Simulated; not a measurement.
**A short convergence ladder for CaSe (Fm-3m, 2 atoms in the cell)**

```
CELL_PARAMETERS angstrom
      0.00000     2.97480     2.97480
      2.97480     0.00000     2.97480
      2.97480     2.97480     0.00000
ATOMIC_POSITIONS crystal
  Ca 0.00000 0.00000 0.00000
  Se 0.50000 0.50000 0.50000
```

Base method: PBE (plane waves, PAW).

Base settings: basis.ecutwfc = 30.9 Ry; kpoints.mp_grid.grid = 7 7 7; hamiltonian.xc = pbe; hamiltonian.pseudopotentials = {kind: paw} (the program's default PAW files); scf.occupations.method = fermi_dirac; scf.occupations.width = 0.0037 Ry.

**The width of Fermi-Dirac smearing**

The mesh stays at the base's, so the ladder's end is converged at best in this setting alone.

Only quantities that move along the ladder and can be compared are tabulated.

```csv
scf.occupations.width,free energy less the last step's (meV/atom),pressure (GPa)
0.0735 Ry,-358.84,2.59
0.0367 Ry,-20.08,0.29
0.0147 Ry,-0.07,0.21
0.0073 Ry,0.00,0.21
0.0015 Ry,0.00,0.21
```

Widest scf.occupations.width that holds the pressure within 0.5 GPa of the last step, with all finer ones: 0.0367 Ry; the step before is off by 2.4 GPa.

Widest scf.occupations.width that holds the free energy within 0.5 meV/atom of the last step, with all finer ones: 0.0147 Ry; the step before is off by 20 meV/atom.

On the base run: the starting cell has typed, rounded lattice constants, without a prior relaxation at this level. Its lattice was rescaled by up to half a per cent. The program's pressure includes its estimate of the finite-basis (Pulay) stress.

Keys are those of the program.
